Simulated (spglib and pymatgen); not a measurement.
Given:

```
CELL_PARAMETERS angstrom
      3.87558    -5.47778     0.00000
      3.87558     5.47778     0.00000
      0.00000     0.00000     3.86482
ATOMIC_POSITIONS crystal
  Li 0.00000 0.50000 0.50000
  Li 0.50000 0.00000 0.50000
  Mg 0.00000 0.00000 0.00000
  Br 0.23976 0.23976 0.50000
  Br 0.76024 0.76024 0.50000
  Br 0.75651 0.24349 0.00000
  Br 0.24349 0.75651 0.00000
```

Question: Reduce this cell to its standard setting and name the space group.

Answer: Orthorhombic, point group mmm, Pearson symbol oS14; the primitive cell holds 7 atoms. Sites, in one of the equivalent choices of origin:

Space group Cmmm (No. 65); a = 7.7512 Å, b = 10.9556 Å, c = 3.8648 Å, α = 90.00°, β = 90.00°, γ = 90.00°

```csv
atom,site,symmetry,x,y,z
Li,4f,..2/m,0.2500,0.2500,0.5000
Mg,2a,mmm,0.0000,0.0000,0.0000
Br,4h,2mm,0.2602,0.5000,0.5000
Br,4i,m2m,0.0000,0.2435,0.0000
```

Structure: Materials Project mp-29009, relaxed with DFT. Worked out with spglib and pymatgen to 0.01 Å.
